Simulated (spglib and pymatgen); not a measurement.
```cif
data_Br24Li4Rb8Tl4
_chemical_formula_sum 'Rb8 Li4 Tl4 Br24'
_space_group_name_H-M_alt 'Fm-3m'
_space_group_IT_number 225
_space_group_name_Hall '-F 4 2 3'
_cell_length_a 11.08200
_cell_length_b 11.08200
_cell_length_c 11.08200
_cell_angle_alpha 90.000
_cell_angle_beta 90.000
_cell_angle_gamma 90.000
loop_
_atom_site_label
_atom_site_type_symbol
_atom_site_symmetry_multiplicity
_atom_site_Wyckoff_symbol
_atom_site_fract_x
_atom_site_fract_y
_atom_site_fract_z
_atom_site_occupancy
Rb1 Rb 8 c 0.25000 0.25000 0.25000 1
Li1 Li 4 b 0.50000 0.50000 0.50000 1
Tl1 Tl 4 a 0.00000 0.00000 0.00000 1
Br1 Br 24 e 0.00000 0.00000 0.25154 1
```

### Question
How many optical modes are there at Γ, of which symmetry, and which show in IR and Raman spectra?

### Answer
Point group m-3m, 10 atoms in the primitive cell, 30 modes. Γ = A1g + Eg + T1g + 2T2g + 5T1u + T2u. Acoustic: T1u. IR active: 4T1u. Raman active: A1g + Eg + 2T2g. Silent: T1g + T2u. (Labels as in phonopy's character tables, standard setting.)

Structure: Materials Project mp-1114027, relaxed with DFT. (spglib and pymatgen; tolerance 0.01 Å.)
